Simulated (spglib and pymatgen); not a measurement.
# LuAl₃ in Pm-3m

```cif
data_Al3Lu
_chemical_formula_sum 'Lu1 Al3'
_space_group_name_H-M_alt 'Pm-3m'
_space_group_IT_number 221
_space_group_name_Hall '-P 4 2 3'
_cell_length_a 4.16854
_cell_length_b 4.16854
_cell_length_c 4.16854
_cell_angle_alpha 90.000
_cell_angle_beta 90.000
_cell_angle_gamma 90.000
loop_
_atom_site_label
_atom_site_type_symbol
_atom_site_symmetry_multiplicity
_atom_site_Wyckoff_symbol
_atom_site_fract_x
_atom_site_fract_y
_atom_site_fract_z
_atom_site_occupancy
Lu1 Lu 1 a 0.00000 0.00000 0.00000 1
Al1 Al 3 c 0.00000 0.50000 0.50000 1
```

### Question
Describe the stacking of atomic layers parallel to (001) and the surface mesh of an ideal cut.

### Answer
Surface mesh 4.169 Å × 4.169 Å, angle 90.0°, area 17.38 Å². The stacking repeats (up to a lateral shift) every 4.169 Å. Layers (atoms within 0.1 Å grouped), per mesh:

```
layer  height (Å)  atoms  gap to next (Å)
-----  ----------  -----  ---------------
1            0.00  Al Lu             2.08
2            2.08    Al2             2.08
```

Coordinates from mp-2805 of the Materials Project (computed, not measured). Analysis: spglib and pymatgen, 0.01 Å.
